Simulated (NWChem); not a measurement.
System: CH$_{6}$F$_{2}$Si$_{2}$; SMILES [SiH3][SiH2]C(F)F

```xyz
11

F     -0.3315     1.3913    -1.4186
C      0.2565     1.4273    -0.1721
F     -0.7427     1.6402     0.7538
Si     1.0736    -0.2830     0.1786
Si    -0.6014    -1.9234     0.0490
H      0.9164     2.3037    -0.1475
H      1.6982    -0.2241     1.5291
H      2.1457    -0.4945    -0.8331
H     -1.2129    -1.9281    -1.3059
H     -0.0150    -3.2663     0.3142
H     -1.6610    -1.6571     1.0570
```
Atoms are numbered in this order, from 1.

Program: NWChem. Pople sets run with spherical d functions. STO-3G and 3-21G are far too small for this property and stand as cheap habits. Coordinates come from a B3LYP/6-31G* (spherical d) optimisation. GIAO values for the isolated, static molecule; σ is the absolute isotropic shielding, δ = σ(reference) − σ with the isolated reference molecule computed at the same levels (13C: tetramethylsilane, 19F: trichlorofluoromethane, 1H: tetramethylsilane, 29Si: tetramethylsilane).

| level | δ F1 (ppm) | δ C2 (ppm) | δ Si4 (ppm) | δ Si5 (ppm) | δ H6 (ppm) | δ H7 (ppm) | δ H9 (rotor mean) (ppm) | relative time |
|---|---|---|---|---|---|---|---|---|
| Hartree-Fock/STO-3G | -84.4 | 83.1 | -60.2 | -80.6 | 2.51 | 1.57 | 1.43 | 1 |
| Hartree-Fock/6-31G* | -111.3 | 107.5 | -36.3 | -73.7 | 6.26 | 4.03 | 3.80 | 10 |
| BHandHLYP/pcSseg-1 | -137.3 | 123.5 | -63.7 | -107.1 | 6.28 | 3.84 | 3.57 | 20 |

Relative times are rough (shared machine, one core).
